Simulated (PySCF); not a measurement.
Precursor series Sc N(CH3)2-Br. Gas-phase values, no solvent. One relaxed conformer stands for each flexible species; it need not be the lowest.

The HOMO from two functionals at the same geometries (PBE-D3(BJ)/def2-SVP), both in PySCF: PBE-D3(BJ)/def2-TZVP and B3LYP-D3(BJ)/def2-TZVP. B3LYP has the VWN-RPA correlation part, as in Gaussian. 

```csv
species,B3LYP-D3(BJ)/def2-TZVP (eV)
0 of 3 N(CH3)2 replaced by Br ([Sc(N(CH3)2)3]),-5.45
1 of 3 N(CH3)2 replaced by Br,-6.12
2 of 3 N(CH3)2 replaced by Br ([Sc(N(CH3)2)(Br)2]),-6.88
3 of 3 N(CH3)2 replaced by Br ([Sc(Br)3]),-8.30
```

Problem. What does PBE-D3(BJ)/def2-TZVP give for each?

Solution. 
- 0 of 3 N(CH3)2 replaced by Br ([Sc(N(CH3)2)3]): -4.42
- 1 of 3 N(CH3)2 replaced by Br: -5.10
- 2 of 3 N(CH3)2 replaced by Br ([Sc(N(CH3)2)(Br)2]): -5.85
- 3 of 3 N(CH3)2 replaced by Br ([Sc(Br)3]): -7.33
Over these rows, drawn at random from the members with no instability flagged (it was tested for open shells, ions and some series alone), PBE minus B3LYP-D3(BJ): mean +1.01 eV, from +0.96 eV to +1.03 eV.
